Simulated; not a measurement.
PBE against PBE0 for [Ga(Me)2(NH3)]+. Each level is taken at its own relaxed geometries (where no basis is named, def2-TZVP; DFT functionals carry a dispersion term only where D3 is named).

The structure compared is the lowest at PBE0 among those that both levels reach and that pass the checks made (modes over 15 cm⁻¹, clear bonding, no singlet with degenerate open orbitals and, where defined, T1 under 0.022 for singlets or 0.03 for open shells and <S²> within 0.1 of the pure value). Its geometry at PBE0:

```xyz
13

Ga    -0.0010     0.3719     0.0780
C      1.4060     1.1290    -1.0052
H      2.3743     0.7196    -0.7054
H      1.4386     2.2128    -0.8934
H      1.2478     0.8895    -2.0596
C     -1.4126     0.6149     1.3724
H     -2.3575     0.2241     0.9871
H     -1.5408     1.6710     1.6094
H     -1.1744     0.0788     2.2948
N      0.0091    -1.6963    -0.3557
H     -0.6528    -1.9259    -1.0962
H     -0.2556    -2.2642     0.4471
H      0.9188    -2.0255    -0.6732
```
Charge +1, spin multiplicity 1.

| quantity | PBE | r2SCAN | B3LYP (VWN5) | PBE0 |
|---|---|---|---|---|
| triplet above singlet (kcal/mol) | … | 64.2 | - | 68.7 |
| mean C–Ga bond of the singlet (Å) | … | 1.927 | 1.946 | 1.930 |
| mean C–H bond of the singlet (Å) | … | 1.092 | 1.091 | 1.092 |
| mean N–Ga bond of the singlet (Å) | … | 2.109 | 2.145 | 2.113 |
| mean N–H bond of the singlet (Å) | … | 1.020 | 1.020 | 1.019 |
| highest mode of the singlet (cm⁻¹) | … | 3533 | 3519 | 3565 |
| harmonic zero-point energy of the singlet (kcal/mol) | … | 69.11 | 69.09 | 69.49 |

Estimate the withheld PBE values from the levels shown.


- triplet above singlet (kcal/mol), PBE: 66.6
- mean C–Ga bond of the singlet (Å), PBE: 1.943
- mean C–H bond of the singlet (Å), PBE: 1.099
- mean N–Ga bond of the singlet (Å), PBE: 2.148
- mean N–H bond of the singlet (Å), PBE: 1.027
- highest mode of the singlet (cm⁻¹), PBE: 3456
- harmonic zero-point energy of the singlet (kcal/mol), PBE: 67.47

PBE − PBE0: triplet above singlet (kcal/mol) -2.1; mean C–Ga bond of the singlet (Å) +0.012; mean C–H bond of the singlet (Å) +0.007; mean N–Ga bond of the singlet (Å) +0.035; mean N–H bond of the singlet (Å) +0.008; highest mode of the singlet (cm⁻¹) -109; harmonic zero-point energy of the singlet (kcal/mol) -2.02.

A dash: that level gave no like point that passes the checks.

Energy differences are electronic, without zero-point terms. Open shells are unrestricted. Singlets are unrestricted at PBE, r2SCAN, PBE0, B3LYP (VWN5). Only some starts were tried; other isomers or loose complexes may lie lower. Modes are matched by rank, not by symmetry. The multiplicity alone is fixed; the levels may sit in different spatial states. 

PBE0 is itself an approximate functional, so these are differences between two approximations. Differences are taken before rounding.
Like structures have the same bonds, angles within 12° and torsions within 30°; open shells and d-metal species must also agree within 0.045 Å and 12 % in the top mode, and such a diatomic may not be both longer by over 0.015 Å and stiffer by over 3 % at one level, to screen out the grossest mismatches of electronic state.
Bonds are judged by distance (1.2 times the sum of covalent radii, 1.32 for bridging hydrogen, 1.5 where pieces are held stiffly; atoms across a flat four-ring of two O, N, S or halogen bridges, and doubly bridged s-block atoms, are not joined).
